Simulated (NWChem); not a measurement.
Isomers of C$_{3}$H$_{6}$Si, each optimised at B3LYP/6-31G* with NWChem, gas phase unless a solvent is named. Pople sets run with spherical d functions. Relative energies count from the lowest isomer at each level and are electronic, without zero-point energy, on those geometries.

A: CC#C[SiH3]
B: C=C=C[SiH3]
C: C#CC[SiH3]

| quantity | A | B | C |
|---|---|---|---|
| relative energy, PBE/def2-TZVP (kcal/mol) | 0.0 | 3.9 | 11.3 |
| relative energy, B3LYP/def2-TZVP (kcal/mol) | 0.0 | 5.5 | 11.9 |
| relative energy, PW6B95/def2-TZVP (kcal/mol) | 0.0 | 5.6 | 11.5 |
| dipole (D), B3LYP/6-31G* | 1.61 | 0.61 | 0.63 |
